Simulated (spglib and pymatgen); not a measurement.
Space group Fd-3m, origin choice 1 (No. 227); a = b = c = 7.634 Å, α = β = γ = 90.00°

| atom | site | symmetry | x | y | z |
|---|---|---|---|---|---|
| Eu | 8b | -43m | 0.5000 | 0.5000 | 0.5000 |
| Ir | 16c | .-3m | 0.1250 | 0.1250 | 0.1250 |

The cell is strained by -3 % along [001]; perpendicular directions and fractional coordinates are kept.

### Question
Give the symmetry of the changed crystal and its independent sites.

### Answer
Tetragonal, point group 4/mmm (order 16, from 48), Pearson symbol tI12. Geometry alone; nothing is said of energy. Sites in one of the equivalent settings:

Space group I4₁/amd, origin choice 1 (No. 141); a = b = 5.398 Å, c = 7.405 Å, α = β = γ = 90.00°

| atom | site | symmetry | x | y | z |
|---|---|---|---|---|---|
| Eu | 4b | -4m2 | 0.0000 | 0.0000 | 0.5000 |
| Ir | 8c | .2/m. | 0.0000 | 0.2500 | 0.1250 |

Coordinates from mp-995 of the Materials Project (computed, not measured). Analysis: spglib and pymatgen, 0.01 Å.
